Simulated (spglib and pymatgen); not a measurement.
**NaPrTiO$_{4}$ structure problem**

```cif
data_Na2O8Pr2Ti2
_chemical_formula_sum 'Na2 Pr2 Ti2 O8'
_space_group_name_H-M_alt 'P4/nmm :1'
_space_group_IT_number 129
_space_group_name_Hall 'P 4ab 2ab -1ab'
_cell_length_a 3.77741
_cell_length_b 3.77741
_cell_length_c 13.10647
_cell_angle_alpha 90.000
_cell_angle_beta 90.000
_cell_angle_gamma 90.000
loop_
_space_group_symop_operation_xyz
  'x, y, z'
  '-y+1/2, x+1/2, z'
  '-x, -y, z'
  'y+1/2, -x+1/2, z'
  'x+1/2, -y+1/2, -z'
  '-y, -x, -z'
  '-x+1/2, y+1/2, -z'
  'y, x, -z'
  '-x+1/2, -y+1/2, -z'
  'y, -x, -z'
  'x+1/2, y+1/2, -z'
  '-y, x, -z'
  '-x, y, z'
  'y+1/2, x+1/2, z'
  'x, -y, z'
  '-y+1/2, -x+1/2, z'
loop_
_atom_site_label
_atom_site_type_symbol
_atom_site_symmetry_multiplicity
_atom_site_Wyckoff_symbol
_atom_site_fract_x
_atom_site_fract_y
_atom_site_fract_z
_atom_site_occupancy
Na1 Na 2 c 0.00000 0.50000 0.41513 1
Pr1 Pr 2 c 0.00000 0.50000 0.10878 1
Ti1 Ti 2 c 0.50000 0.00000 0.27151 1
O1 O 4 f 0.00000 0.00000 0.23524 1
O2 O 2 c 0.50000 0.00000 0.07061 1
O3 O 2 c 0.50000 0.00000 0.40624 1
```

### Question
With the formal charges Na +1, Pr +3, Ti +4, O -2, give the electrostatic site potentials and the Ewald energy per formula unit.

### Answer
Ewald energy -229.67 eV per NaPrTiO4 (-22159 kJ/mol). Potentials: Na (2c) -16.60 V, Pr (2c) -25.15 V, Ti (2c) -44.26 V, O (4f) 26.66 V, O (2c at 0.500, 0.000, 0.071) 23.79 V, O (2c at 0.500, 0.000, 0.406) 18.01 V (zero of potential: the cell average). This is the point-charge term alone, without repulsion, polarisation or covalency.

Coordinates from mp-1104533 of the Materials Project (computed, not measured). (spglib and pymatgen; tolerance 0.01 Å.)
